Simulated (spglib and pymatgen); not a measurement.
## Sr(NiAs)2 in I4/mmm

Space group I4/mmm (No. 139); a = 4.073 Å, b = 4.073 Å, c = 10.991 Å, α = 90.00°, β = 90.00°, γ = 90.00°

```
atom  site  symmetry       x       y       z
----  ----  --------  ------  ------  ------
Sr      2a     4/mmm  0.0000  0.0000  0.0000
Ni      4d      -4m2  0.0000  0.5000  0.2500
As      4e       4mm  0.0000  0.0000  0.3547
```

Problem. How many optical modes are there at Γ, of which symmetry, and which show in IR and Raman spectra?

Solution. Point group 4/mmm, 5 atoms in the primitive cell, 15 modes. Γ = A1g + B1g + 2Eg + 3A2u + 3Eu. Acoustic: A2u + Eu. IR active: 2A2u + 2Eu. Raman active: A1g + B1g + 2Eg. Silent: none. (Labels as in phonopy's character tables, standard setting.)

Problem. Which tensor components does the point group allow?

Solution. 
```
Property                                                                                Value
------------------------  -------------------------------------------------------------------
Point group                                                                             4/mmm
Centre of inversion                                                                       yes
Chiral (Sohncke) group                                                                     no
Spontaneous polarisation                                                            forbidden
Dielectric tensor                                       2 independent; non-zero ε11, ε22, ε33
Piezoelectric tensor                                                                 all zero
Elastic tensor            6 independent; non-zero C11, C12, C13, C22, C23, C33, C44, C55, C66
```

(Cartesian frame: a along x, b in the xy plane; Voigt indices.)

Coordinates from mp-4316 of the Materials Project (computed, not measured). By spglib and pymatgen, symprec 0.01 Å.
